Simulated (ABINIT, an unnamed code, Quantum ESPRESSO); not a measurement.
Li₃In (P1, 4 atoms in the cell) computed with different codes at matched settings

Self-consistent single point.

```
CELL_PARAMETERS angstrom
      0.00000     3.29347     3.29347
      3.29347     0.00000     3.29347
      3.29347     3.29347     0.00000
ATOMIC_POSITIONS crystal
  Li 0.24302 0.25498 0.25146
  Li 0.75561 0.74692 0.74587
  Li 0.50309 0.49569 0.50352
  In 0.99827 0.00241 0.99915
```

All programs got the same cell, k-point mesh and kind of occupations (in the unnamed code's words: kpoints.mp_grid.grid = 6 6 6; scf.occupations.method = gaussian; scf.occupations.width = 0.136 eV); potentials, basis and cutoffs are each program's usual ones.

```csv
code,model,pressure (GPa),largest force (eV/Å),cutoff
ABINIT,"PBEsol, norm-conserving pseudopotentials (PseudoDojo nc-sr-04 PBEsol standard)",-0.07,0.071,37 Ha
Quantum ESPRESSO,"PBEsol, GBRV 1.5 ultrasoft (PBESOL) pseudopotentials",-0.48,0.071,40 Ry
unnamed code,"PBEsol, PAW files made with PBE",-0.09,0.071,420 eV
```

Size of the force on each atom (eV/Å): Sizes of forces hide their directions.

```json
[
 {"code": "ABINIT", "Li1": "0.071", "Li2": "0.068", "Li3": "0.054", "In4": "0.026"},
 {"code": "Quantum ESPRESSO", "Li1": "0.071", "Li2": "0.068", "Li3": "0.054", "In4": "0.026"},
 {"code": "unnamed code", "Li1": "0.071", "Li2": "0.068", "Li3": "0.054", "In4": "0.026"}
]
```

The spread over the programs that give each value: pressure within 0.41 GPa; largest force within 0.000 eV/Å.

The starting cell comes from a database of computed structures (which also holds hypothetical and non-ambient phases and stackings), without a prior relaxation at this level. Its atoms were displaced at random from the sites of space group no. 225.

Why do the programs differ, and what cannot be compared?

Differences of this kind can come from the potentials, where these differ, and from what each basis and cutoff leave unconverged. The zero of total energies and Fermi levels follows the potentials and each program's conventions, so they are not compared here. The unnamed code's pressure is given at a fixed set of plane waves, as the other plane-wave codes print theirs.

The unnamed code is a program for electronic structure.

Keys are those of the unnamed code.
